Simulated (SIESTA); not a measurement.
Band structure of PdAu₃ (P1, 4 atoms in the cell).

```xyz
4
Lattice="-2.0526 2.0526 4.0027 2.0526 -2.0526 4.0027 2.0526 2.0526 -4.0027" Properties=species:S:1:pos:R:3 pbc="T T T"
Pd     0.0425    -0.0983    -0.0533
Au    -0.0938     2.1173     2.0121
Au     2.1218     0.0410     2.0085
Au    -0.0179    -0.0073     4.0380
```

Method of the run: GGA PBEsol, numerical atomic orbitals DZP, PseudoDojo PBEsol standard norm-conserving potentials (rewritten from UPF to PSML) in SIESTA 5.4.2.

Settings: XC.functional = GGA; XC.authors = PBEsol; potentials = PseudoDojo PBEsol standard; PAO.BasisSize = DZP; PAO.EnergyShift = 0.01 Ry; MeshCutoff = 400 Ry; kgrid.MonkhorstPack = 5 5 6; OccupationFunction = MP; OccupationMPOrder = 0; ElectronicTemperature = 0.05 eV; MaxSCFIterations = 150; SCF.Mixer.Method = Broyden; SCF.Mixer.Weight = 0.2; SCF.Mixer.History = 8.

The starting cell comes from a database of computed structures (which also holds hypothetical and non-ambient phases and stackings), without a prior relaxation at this level. Its atoms were displaced at random from the sites of space group no. 139. Spin-orbit coupling is off. Spin polarisation is off. Values carry the incompleteness of an atom-centred basis.

Levels in eV from the Fermi level, bands 35 to 40:
| point | 35 | 36 | 37 | 38 | 39 | 40 |
|---|---|---|---|---|---|---|
| Γ | -0.85 | -0.81 | -0.54 | 2.10 | 5.53 | 6.84 |
| X | -0.99 | -0.90 | -0.54 | -0.10 | 0.12 | 0.75 |
| Y | -1.06 | -1.02 | -0.62 | -0.48 | 0.20 | 0.89 |
| S | -1.62 | -1.32 | -0.70 | -0.30 | -0.19 | 5.17 |
| Z | -0.88 | -0.70 | -0.66 | -0.53 | 1.69 | 1.71 |
| S1 | -1.62 | -1.32 | -0.70 | -0.30 | -0.19 | 5.17 |
| N | -1.52 | -1.45 | -1.02 | -0.67 | 2.71 | 3.85 |
| P | -1.28 | -1.17 | -0.07 | -0.01 | 0.48 | 0.75 |
| Y1 | -1.09 | -1.03 | -0.60 | -0.47 | 0.17 | 0.93 |

Bands cross the Fermi level along this path, so the cell is metallic at this level.

Higher empty bands are left out: an atom-centred basis made for the valence describes them poorly.
